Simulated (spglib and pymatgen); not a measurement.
Consider the following.

```
LaCo4B
1.0
    5.12254     0.00000     0.00000
   -2.56127     4.43625     0.00000
    0.00000     0.00000     6.83389
La Co B
2 8 2
Direct
  0.00000   0.00000   0.00000
  0.00000   0.00000   0.50000
  0.33333   0.66667   0.50000
  0.66667   0.33333   0.50000
  0.50000   0.00000   0.78961
  0.50000   0.00000   0.21039
  0.50000   0.50000   0.78961
  0.50000   0.50000   0.21039
  0.00000   0.50000   0.78961
  0.00000   0.50000   0.21039
  0.33333   0.66667   0.00000
  0.66667   0.33333   0.00000
```

### Question
Reduce this cell to its standard setting and name the space group.

### Answer
Hexagonal, point group 6/mmm, Pearson symbol hP12; the primitive cell holds 12 atoms. Sites, in one of the equivalent choices of origin:

Space group P6/mmm (No. 191); a = 5.1225 Å, b = 5.1225 Å, c = 6.8339 Å, α = 90.00°, β = 90.00°, γ = 120.00°

```csv
atom,site,symmetry,x,y,z
La,1a,6/mmm,0.0000,0.0000,0.0000
La,1b,6/mmm,0.0000,0.0000,0.5000
Co,2d,-6m2,0.3333,0.6667,0.5000
Co,6i,2mm,0.5000,0.5000,0.2104
B,2c,-6m2,0.3333,0.6667,0.0000
```

The structure is the DFT-relaxed one (GGA, GGA+U or r2SCAN) of Materials Project entry mp-1095566. (spglib and pymatgen; tolerance 0.01 Å.)
